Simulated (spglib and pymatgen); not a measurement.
```cif
data_P4V8
_chemical_formula_sum 'V8 P4'
_space_group_name_H-M_alt 'Pnma'
_space_group_IT_number 62
_space_group_name_Hall '-P 2ac 2n'
_cell_length_a 6.14270
_cell_length_b 3.26234
_cell_length_c 7.53021
_cell_angle_alpha 90.000
_cell_angle_beta 90.000
_cell_angle_gamma 90.000
loop_
_space_group_symop_operation_xyz
  'x, y, z'
  '-x, -y, -z'
  '-x+1/2, -y, z+1/2'
  'x+1/2, y, -z+1/2'
  'x+1/2, -y+1/2, -z+1/2'
  '-x+1/2, y+1/2, z+1/2'
  '-x, y+1/2, -z'
  'x, -y+1/2, z'
loop_
_atom_site_label
_atom_site_type_symbol
_atom_site_symmetry_multiplicity
_atom_site_Wyckoff_symbol
_atom_site_fract_x
_atom_site_fract_y
_atom_site_fract_z
_atom_site_occupancy
V1 V 4 c 0.45851 0.25000 0.16652 1
V2 V 4 c 0.13931 0.75000 0.05828 1
P1 P 4 c 0.24837 0.25000 0.85748 1
```

Q: List the strongest reflections for Cu Kα radiation (λ = 1.54184 Å).

A: Simulated powder pattern, Cu Kα, λ = 1.54184 Å (kinematic, ideal powder, no thermal factors, no anomalous dispersion; the 30 strongest lines at most, above 1 %, up to 2θ = 90°):

| 2θ (°) | d (Å) | I/Imax (%) | hkl |
|---|---|---|---|
| 33.30 | 2.691 | 4.3 | (111) |
| 37.80 | 2.380 | 6.5 | (202) |
| 38.75 | 2.324 | 51 | (103) |
| 39.38 | 2.288 | 100 | (112) |
| 40.33 | 2.236 | 62 | (210) |
| 42.15 | 2.144 | 83 | (211) |
| 45.60 | 1.989 | 26 | (013) |
| 45.93 | 1.976 | 27 | (301) |
| 46.74 | 1.944 | 14 | (203) |
| 47.28 | 1.923 | 8.3 | (212) |
| 48.08 | 1.893 | 44 | (113) |
| 48.35 | 1.883 | 7.3 | (004) |
| 50.72 | 1.800 | 8.9 | (104) |
| 50.75 | 1.799 | 33 | (302) |
| 54.28 | 1.690 | 5.3 | (311) |
| 56.41 | 1.631 | 33 | (020) |
| 61.64 | 1.505 | 5.3 | (401) |
| 65.66 | 1.422 | 6.9 | (402) |
| 68.64 | 1.367 | 7.4 | (015) |
| 69.52 | 1.352 | 9.4 | (205) |
| 70.54 | 1.335 | 14 | (123) |
| 72.52 | 1.304 | 4.1 | (412) |
| 74.37 | 1.276 | 17 | (314) |
| 75.59 | 1.258 | 10 | (321) |
| 76.20 | 1.249 | 5.4 | (223) |
| 76.22 | 1.249 | 11 | (215) |
| 77.65 | 1.230 | 4.4 | (106) |
| 79.26 | 1.209 | 4.3 | (124) |
| 79.29 | 1.208 | 16 | (322) |
| 85.42 | 1.137 | 17 | (511) |

Coordinates from mp-20541 of the Materials Project (computed, not measured). Worked out with spglib and pymatgen to 0.01 Å.
